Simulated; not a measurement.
Input file for the program: R-r2SCAN/def2-TZVPP on CH6AsBO (SMILES COB[AsH2]), a point of a torsion scan.

Input for the program:
```yaml
crystal:
  periodic: [false, false, false]
  atoms:
    - {symbol: C, position_ang: [-1.27609106, 0.07460006, -0.71704571]}
    - {symbol: O, position_ang: [-0.74658092, -0.65760976, 0.35609334]}
    - {symbol: B, position_ang: [0.52028318, -1.00359010, 0.50839513]}
    - {symbol: As, position_ang: [2.06365187, -0.51275784, -0.74442046]}
    - {symbol: H, position_ang: [-1.75190670, -0.61109140, -1.42367796]}
    - {symbol: H, position_ang: [-0.49778106, 0.64381728, -1.24224145]}
    - {symbol: H, position_ang: [-2.02898899, 0.76197110, -0.32686886]}
    - {symbol: H, position_ang: [0.72048434, -1.60716322, 1.50086340]}
    - {symbol: H, position_ang: [2.79152929, -1.79656798, -0.48640734]}
    - {symbol: H, position_ang: [1.41207556, -1.13960155, -1.95276149]}
basis:
  gaussian:
    orbitals: def2-TZVPP
hamiltonian:
  xc: {name: r2SCAN}
scf: {lower_state_search: off}
```

What total energy does the run end on?

-2377.6510 hartree.
